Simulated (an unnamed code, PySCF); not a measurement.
Energy difference 2 R1 + R2 → 2 P1, each structure at its B3LYP-D3(BJ)/def2-TZVP stationary point, reached from a drawn start (curvature not checked).
R1, NiO (SMILES [O]=[Ni]) (charge 0, multiplicity 3):
```xyz
2

Ni    -0.009    -0.018    -0.813
O      0.009     0.018     0.813
```
P1, NiO2 (SMILES [O]=[Ni]=[O]) (charge 0, multiplicity 1):
```xyz
3

Ni     0.001     0.010    -0.209
O      1.550    -0.008     0.113
O     -1.551    -0.002     0.097
```
R2: O2 (SMILES O=O), charge 0, multiplicity 3.

| level | reaction energy (eV) | cost |
|---|---|---|
| revPBE-D3(BJ)/def2-TZVPP | -1.213 | ×0.8 |
| B3LYP/def2-TZVPP | 0.481 | ×0.8 |
| B3LYP-D4/def2-TZVPP | 0.452 | ×0.8 |
| PBE0/def2-TZVPP | 1.180 | ×1 |
| CAM-B3LYP/def2-TZVPP | 1.196 | ×1 |
| wB97M-V/def2-TZVPP | 1.436 | ×2 |
| B2PLYP-D3(BJ)/def2-TZVPP | -4.924 | ×2 |
| MP2/def2-SVP | -3.885 | - |
| SCS-MP2/def2-SVP | -3.216 | - |
| SCS-MP2/def2-TZVPP | -5.212 | - |
| SCS-MP2/def2-QZVPP | -1.879 | - |
| CCSD/def2-SVP | 0.262 | - |
| CCSD(T)/def2-TZVPP | -4.078 | ×10 |
| CCSD(T)/def2-QZVPP | -0.251 | ×40 |

P less R. No zero-point or thermal terms; singlets are restricted closed shells; open shells are unrestricted; no spin–orbit coupling. The spin states of the d-block species are the ones drawn and need not be the lowest.

Correlated levels freeze the cores.

Doubts at one or more of the structures used: a spin-contaminated determinant (MP2/def2-SVP, SCS-MP2/def2-SVP, SCS-MP2/def2-TZVPP, SCS-MP2/def2-QZVPP, CCSD/def2-SVP, CCSD(T)/def2-TZVPP, CCSD(T)/def2-QZVPP); T1 above 0.05 (CCSD/def2-SVP, CCSD(T)/def2-TZVPP, CCSD(T)/def2-QZVPP); a doubt about the state reached (CCSD/def2-SVP, CCSD(T)/def2-TZVPP, CCSD(T)/def2-QZVPP); other coupled-cluster roots may lie near (CCSD/def2-SVP, CCSD(T)/def2-TZVPP, CCSD(T)/def2-QZVPP).

Programs: unnamed code (Gaussian basis) for Hartree–Fock, density functionals and correlated methods; PySCF for the D3/D4 terms. All values are computed, each at the level named.

Costs are rough ratios of core time to PBE/def2-TZVPP (about 19 s over the structures, on one shared machine); a dash marks a level with no comparable run of its own.

The unnamed code is a quantum-chemistry and plane-wave program.
